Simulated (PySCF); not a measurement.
Gas-phase reaction: WO2F2 + FO → WO3 + 3 F

Method: PySCF energies (xtb for GFN2) plus ideal-gas RRHO corrections (1 bar). † marks an energy on the PBE0/def2-TZVP geometry and frequencies; other levels use their own. Open shells (unrestricted): FO (multiplicity 2, electronic degeneracy 4), F (multiplicity 2, electronic degeneracy 6); the rest are closed-shell singlets. GFN2 has no spin-polarisation term. Spin-orbit splitting is ignored; it lowers the true energy and changes the entropy of FO, F. B3LYP is the form with VWN-RPA correlation. W: scalar-relativistic def2 core potential, no spin-orbit coupling. WO2F2: computed as isolated molecules; such fragments, hydroxides, amides, oligomers or adducts are transient or little studied in the gas. The harmonic model lacks anharmonicity and excited electronic states, which grow with temperature; levels with a mode under 35 cm⁻¹ are left out. Warning, point group unlike the PBE0 one: WO2F2 (GFN2-xTB).

| level | ΔE electronic, kJ | ΔH°(298 K), kJ | ΔS°(298 K), J/K | ΔG°(1800 K), kJ |
|---|---|---|---|---|
| B3LYP/def2-TZVP† | 816 | 810 | 232 | 382 |
| BLYP/def2-TZVP† | 850 | 845 | 232 | 416 |
| GFN2-xTB | 809 | 803 | 231 | 376 |
| HF/def2-TZVP† | 535 | 529 | 232 | 100 |
| PBE/def2-SVP | 905 | 899 | 229 | 477 |
| r2SCAN/def2-TZVP† | 838 | 832 | 232 | 404 |
ΔH° is lowest at HF/def2-TZVP† and highest at PBE/def2-SVP. No reference value is set beside these.
